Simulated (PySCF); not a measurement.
Gas-phase reaction: 3 C₃H₆ (propylene) = C₃H₄ (propyne) + 2 C₃H₇ (n-propyl)

Computed with PySCF (xtb for GFN2) and rigid-rotor harmonic-oscillator thermochemistry at 1 bar. 'Table' is the NASA 1993 thermochemical table (part measured, part estimated). † marks an energy on the PBE0/def2-TZVP geometry and frequencies; other levels use their own. MP2 and CCSD(T) freeze the core. 6-31G* has spherical d functions here. Open shells (unrestricted): C₃H₇ (n-propyl) (multiplicity 2); the rest are closed-shell singlets. GFN2 has no spin-polarisation term. B3LYP is the form with VWN-RPA correlation. No R ln 2 is added for the mirror-image form of C₃H₇ (n-propyl). MP2 isn't extrapolated to the basis-set limit; its ΔH°(298 K) is 311.4 kJ in def2-SVP and 322.0 kJ in def2-TZVPP. CCSD(T) isn't extrapolated to the basis-set limit. The harmonic model lacks anharmonicity and excited electronic states, which grow with temperature; levels with a mode under 35 cm⁻¹ are left out. Internal rotation in C₃H₆ (propylene), C₃H₇ (n-propyl) is treated as a harmonic vibration of one conformer, which makes the entropy rough. The table's entry may be an old estimate for C₃H₇ (n-propyl) (not checked at source). Warning, point group unlike the PBE0 one: C₃H₇ (n-propyl) (GFN2-xTB).

```csv
level,"ΔH°(298 K), kJ",minus table,"ΔG°(2500 K), kJ"
table,326.4,-,239.5
B3LYP/6-31G*,317.8,-8.6,213.3
BLYP/def2-TZVP†,327.0,0.6,219.5
CCSD(T)/def2-SVP†,319.7,-6.7,212.1
GFN2-xTB,366.7,40.3,228.9
HF/6-31G*,211.2,-115.2,121.3
HF/def2-TZVP†,223.4,-103.0,115.8
M06-2X/def2-TZVP†,318.5,-7.9,210.9
MP2/def2-TZVPP†,322.0,-4.4,214.4
PBE0/def2-TZVP,305.0,-21.4,197.4
LDA/def2-TZVP†,352.5,26.1,245.0
ωB97X-V/def2-TZVP†,317.3,-9.1,209.7
```
